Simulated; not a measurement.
Input and output of a self-consistent single point for ScIr2 (P1, 6 atoms in the cell) (unnamed code)

Computed with LDA (PW92), PAW files made with PBE (plane waves; the unnamed code).

Input:

Input for the unnamed code:
```yaml
# ScIr2
crystal:
  lattice:
    - [0.00000000, 3.68674000, 3.68674000]
    - [3.68674000, 0.00000000, 3.68674000]
    - [3.68674000, 3.68674000, 0.00000000]
  atoms:
    - { symbol: Sc, position: [0.75250100, 0.74538700, 0.75199300] }
    - { symbol: Sc, position: [0.50347400, 0.50026900, 0.50358000] }
    - { symbol: Ir, position: [0.12688500, 0.62508500, 0.12002600] }
    - { symbol: Ir, position: [0.11403400, 0.13348800, 0.12262900] }
    - { symbol: Ir, position: [0.62592700, 0.12635500, 0.12292700] }
    - { symbol: Ir, position: [0.12717900, 0.11941600, 0.62884500] }
basis:
  ecutwfc: 30.9 Ry
kpoints:
  mp_grid:
    grid: [4, 4, 4]
hamiltonian:
  xc: lda
  pseudopotentials:
    paw: { folder: ./paw }
    kind: paw
scf:
  occupations:
    method: fermi_dirac
    width: 0.0073 Ry
output:
  forces: true
  eigenvalues: true
  stress: true
```

The program printed (abridged):

```
WARN dft: RAYON_NUM_THREADS=1 ignored (pool sized by the plan → 1); use --threads N
Pseudopotentials: kind: paw
Pseudopotential: Sc, paw, valence charge 11
Pseudopotential: Ir, paw, valence charge 17
Crystal: 6 atoms, lattice volume = 100.221 Å³
Basis set: ecut = 420.4159175005146 eV, 1917 PW (Γ)
Bands: 54, of which v1, the nominal top of the filled ones, is band 45 counted from 1 (44 counted from 0)
Symmetry: 1 space group operations
Space group: P1 (ITA 1), of the structure as read, at distance tolerance 4.6e-5 Å
k-points: 36 of 64 (time reversal used)
PAW frozen core: Sc, regenerated for the run's functional, and the local potential with it
PAW frozen core: Ir, regenerated for the run's functional, and the local potential with it
Initial density: superposition of atomic densities (chi_scale 0.1, normalization cell, long waves kept (reshape's long-wave potential 0.00 eV rms))
Initial wavefunctions: pseudopotential atomic-orbital guess
Eigensolver: davidson
Functional: x = slater, c = lda
SCF iter   1: F=—  HF=-50845.428105 eV  |F-HF|=—  |Δ(HF+E_count)|=         —  Δρ=1.65e-1  dr2=6.58e1  ethr=3.10e-3  ⟨swp⟩=4.3  Hψ=5836  notcnv=0
all-band conjugate gradients solve this SCF's bands
preconditioner: auto → Kerker (q_TF=auto, 2.680 Å⁻¹)
SCF iter   2: F=—  HF=-50841.832323 eV  |F-HF|=—  |Δ(HF+E_count)|=    3.60e0  Δρ=7.73e-2  dr2=1.48e1  ethr=3.10e-3  ⟨swp⟩=2.1  Hψ=3251  notcnv=0
SCF iter   3: F=—  HF=-50840.705453 eV  |F-HF|=—  |Δ(HF+E_count)|=    1.13e0  Δρ=1.90e-2  dr2=8.89e-1  ethr=3.10e-3  ⟨swp⟩=2.9  Hψ=4024  notcnv=0
SCF iter   4: F=—  HF=-50840.590602 eV  |F-HF|=—  |Δ(HF+E_count)|=   1.15e-1  Δρ=3.12e-3  dr2=9.40e-3  ethr=9.88e-4  ⟨swp⟩=2.6  Hψ=2582  notcnv=0
SCF iter   5: F=—  HF=-50840.591351 eV  |F-HF|=—  |Δ(HF+E_count)|=   7.49e-4  Δρ=1.42e-3  dr2=4.14e-3  ethr=1.04e-5  ⟨swp⟩=2.9  Hψ=3500  notcnv=0
SCF iter   6: F=—  HF=-50840.590872 eV  |F-HF|=—  |Δ(HF+E_count)|=   4.79e-4  Δρ=3.76e-4  dr2=2.69e-4  ethr=4.60e-6  ⟨swp⟩=1.5  Hψ=2058  notcnv=0
SCF iter   7: F=—  HF=-50840.590825 eV  |F-HF|=—  |Δ(HF+E_count)|=   4.67e-5  Δρ=3.66e-5  dr2=1.92e-6  ethr=2.99e-7  ⟨swp⟩=2.1  Hψ=2444  notcnv=0
SCF iter   8: F=—  HF=-50840.590830 eV  |F-HF|=—  |Δ(HF+E_count)|=   4.63e-6  Δρ=8.77e-6  dr2=1.88e-7  ethr=2.14e-9  ⟨swp⟩=2.0  Hψ=3041  notcnv=0
SCF iter   9: F=-50840.590830 eV  HF=-50840.590830 eV  |F-HF|=1.58e-8  |Δ(HF+E_count)|=   3.28e-8  Δρ=2.90e-6  dr2=1.78e-8  ethr=1.11e-10  ⟨swp⟩=5.5  Hψ=6831  notcnv=0
SCF 1 converged in 9 iterations: F = -50840.590830 eV  dr2 = 1.78e-8
SCF converged after 9 iterations
Free energy (F): -50840.590830 eV
Harris-Foulkes:  -50840.590830 eV  (|F-HF|=1.58e-8)
Internal energy: -50840.455682 eV  (E = F + TS)
E sigma→0 (E₀):  -50840.523256 eV
Entropy (-TS):   -0.135148 eV (-22.525 meV/atom)
Fermi energy:    18.617886 eV
--- Per-component energies (eV) ---
  E_band       = -919.485286
  E_kinetic    = 2575.451338
  E_local      = -7535.539420  (includes V_loc(G=0)·N_el)
  E_nonlocal   = 1078.251782
  E_hartree    = 2846.540258
  E_xc         = -1087.731980
  E_vxc        = -1238.502922  (∫ρ·V_xc dr)
  E_paw        = -37865.162920  (= ΣΔE_a)
  E_vpaw       = -1492.225027  (= ΣTr[D̂ρ^β])
  E_aug_tail   = 0.001448  (compensation charges beyond the density's cutoff)
  E_ewald      = -10854.522768
  E_core_change = 2.256579  (= ΣΔE_core)
  E_smearing   = -0.135148  (= −TS)
  E_closure    = -0.000000  (closes the sum)
  Σ components = -50840.590830   (vs F -50840.590830, Δ=0.00e0)
--- Forces (eV/Å), atoms counted from 1 ---
  atom   1  Sc     0.08621847    -0.05413233     0.09724784
  atom   2  Sc    -0.09393305    -0.10644433    -0.06799345
  atom   3  Ir     0.00644829     0.20830642    -0.13249738
  atom   4  Ir     0.23770144     0.42892647     0.15163132
  atom   5  Ir     0.22853604    -0.15390309    -0.41352380
  atom   6  Ir    -0.46497046    -0.32274789     0.36513543
  max |Σ_I F_I| component: 5.24e-6 eV/Å
--- Stress (GPa, compression-positive) ---
       -8.947331       0.048875       0.017132
        0.048875      -8.817104       0.170984
        0.017132       0.170984      -8.834215
  P = ⅓ Tr σ = -8.8662 GPa (-88.662 kbar)
  The stress holds the Pulay correction. Without it, at fixed plane waves, as pw.x and ABINIT print it: P = -8.9029 GPa
--- Band table (eV; the first three rows and the last of 36) ---
  k-point 0: bands = ["-73.7651", "-73.6898", "-73.6886", "-73.6846", "-31.3212", "-30.7220", "-30.7167", "-30.7160", "-30.6223", "-30.5664", "-30.4960", "-30.4924", "-30.1849", "-30.1843", "-30.1835", "-30.1539", "-30.1488", "-30.1454", "-9.5770", [...]
  k-point 1: bands = ["-73.7571", "-73.6967", "-73.6895", "-73.6849", "-31.2366", "-30.7214", "-30.6850", "-30.6800", "-30.6105", "-30.5715", "-30.4726", "-30.4675", "-30.2841", "-30.2284", "-30.2248", "-30.1722", "-30.1671", "-30.1483", "-9.5806", [...]
  k-point 2: bands = ["-73.7461", "-73.7077", "-73.6895", "-73.6849", "-31.1346", "-30.6813", "-30.6517", "-30.6459", "-30.6368", "-30.5780", "-30.4037", "-30.3972", "-30.3762", "-30.3521", "-30.3357", "-30.1745", "-30.1703", "-30.1483", "-9.5846", [...]
  k-point 35: bands = ["-73.7473", "-73.7041", "-73.6887", "-73.6881", "-31.1324", "-30.6984", "-30.6512", "-30.6428", "-30.6286", "-30.5805", "-30.4067", "-30.3979", "-30.3719", "-30.3482", "-30.3277", "-30.1735", "-30.1728", "-30.1536", "-9.5738", [...]
```

The run converged in 9 iterations.

The starting cell comes from a database of computed structures (which also holds hypothetical and non-ambient phases and stackings), without a prior relaxation at this level. Its atoms were displaced at random from the sites of space group no. 227. Spin-orbit coupling is off. Spin polarisation is off. With a pressure of about -9 GPa the cell is away from its equilibrium volume at this level. The unnamed code's pressure includes its estimate of the finite-basis (Pulay) stress.
